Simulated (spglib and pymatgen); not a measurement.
Simulated powder pattern, Cu Kα, λ = 1.54184 Å (kinematic, ideal powder, no thermal factors, no anomalous dispersion; the 14 strongest lines at most, above 1 %, up to 2θ = 90°):

| 2θ (°) | I/Imax (%) |
|---|---|
| 12.20 | 23 |
| 13.88 | 76 |
| 22.24 | 42 |
| 27.61 | 33 |
| 28.53 | 30 |
| 29.20 | 60 |
| 31.13 | 100 |
| 33.36 | 45 |
| 34.13 | 20 |
| 38.33 | 35 |
| 42.49 | 37 |
| 42.81 | 72 |
| 43.44 | 38 |
| 73.64 | 19 |

Problem. Which structure gives this pattern?
A. KGd2CuSe4, Cmcm (No. 63), a = 4.1661 Å, b = 14.2132 Å, c = 14.5061 Å, α = β = γ = 90.00°
B. KV(CuSe2)2, Ama2 (No. 40), a = 7.7089 Å, b = 18.7857 Å, c = 5.6103 Å, α = β = γ = 90.00°
C. KNb(CuSe2)2, Ama2 (No. 40), a = 7.7936 Å, b = 19.2292 Å, c = 5.7274 Å, α = β = γ = 90.00°
D. K2TaCuSe4, Fddd, origin choice 1 (No. 70), a = 5.7735 Å, b = 13.8199 Å, c = 24.4356 Å, α = β = γ = 90.00°

Solution. A, KGd2CuSe4, Cmcm (No. 63), a = 4.1661 Å, b = 14.2132 Å, c = 14.5061 Å, α = β = γ = 90.00°

Other candidates: K2TaCuSe4, DFT-relaxed, Materials Project mp-8972; KV(CuSe2)2, DFT-relaxed, Materials Project mp-10091; KNb(CuSe2)2, DFT-relaxed, Materials Project mp-6599.

Coordinates from mp-861926 of the Materials Project (computed, not measured). Analysis: spglib and pymatgen, 0.01 Å.
